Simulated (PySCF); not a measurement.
Gas-phase reaction: AlF3 + Cl2 ⇌ AlCl2F + F2

Method: PySCF energies (xtb for GFN2) plus ideal-gas RRHO corrections (1 bar). The comparison is the NASA 1993 polynomial table, which mixes measured and estimated data. † marks an energy on the PBE0/def2-TZVP geometry and frequencies; other levels use their own. CCSD(T) freezes the core. 6-31G* has spherical d functions here. All species are closed-shell singlets. CCSD(T) isn't extrapolated to the basis-set limit; its ΔH°(298 K) is 358.4 kJ in def2-SVP and 400.2 kJ in def2-TZVPP. The harmonic model lacks anharmonicity and excited electronic states, which grow with temperature; levels with a mode under 35 cm⁻¹ are left out. The table's entry may be an old estimate for AlF3, AlCl2F (not checked at source).

ΔH° and ΔS° at 298 K: table 419 kJ, 14 J/K; BLYP/def2-TZVP† 395 kJ, 12 J/K; CCSD(T)/def2-SVP† 358 kJ, 12 J/K; CCSD(T)/def2-TZVPP† 400 kJ, 12 J/K; GFN2-xTB 367 kJ, 12 J/K; HF/6-31G* 394 kJ, 12 J/K.

Q: With the heat capacities included, give log10 K at 500, 1200, 1600, 1800, 2000 K for each.

A: 
```json
[
 {"T (K)": "500", "table": "-42.9", "BLYP/def2-TZVP†": "-40.6", "CCSD(T)/def2-SVP†": "-36.8", "CCSD(T)/def2-TZVPP†": "-41.1", "GFN2-xTB": "-37.7", "HF/6-31G*": "-40.5"},
 {"T (K)": "1200", "table": "-17.4", "BLYP/def2-TZVP†": "-16.5", "CCSD(T)/def2-SVP†": "-14.9", "CCSD(T)/def2-TZVPP†": "-16.7", "GFN2-xTB": "-15.3", "HF/6-31G*": "-16.5"},
 {"T (K)": "1600", "table": "-12.8", "BLYP/def2-TZVP†": "-12.2", "CCSD(T)/def2-SVP†": "-11.0", "CCSD(T)/def2-TZVPP†": "-12.4", "GFN2-xTB": "-11.3", "HF/6-31G*": "-12.2"},
 {"T (K)": "1800", "table": "-11.3", "BLYP/def2-TZVP†": "-10.8", "CCSD(T)/def2-SVP†": "-9.7", "CCSD(T)/def2-TZVPP†": "-10.9", "GFN2-xTB": "-9.9", "HF/6-31G*": "-10.7"},
 {"T (K)": "2000", "table": "-10.1", "BLYP/def2-TZVP†": "-9.6", "CCSD(T)/def2-SVP†": "-8.7", "CCSD(T)/def2-TZVPP†": "-9.7", "GFN2-xTB": "-8.8", "HF/6-31G*": "-9.6"}
]
```
Ten kJ in ΔG° is worth 1.04 decades in K at 500 K and 0.26 at 2000 K. Holding ΔH° and ΔS° at their 298 K values would give -10.2 (table), -9.7 (BLYP/def2-TZVP†), -8.7 (CCSD(T)/def2-SVP†) at 2000 K.
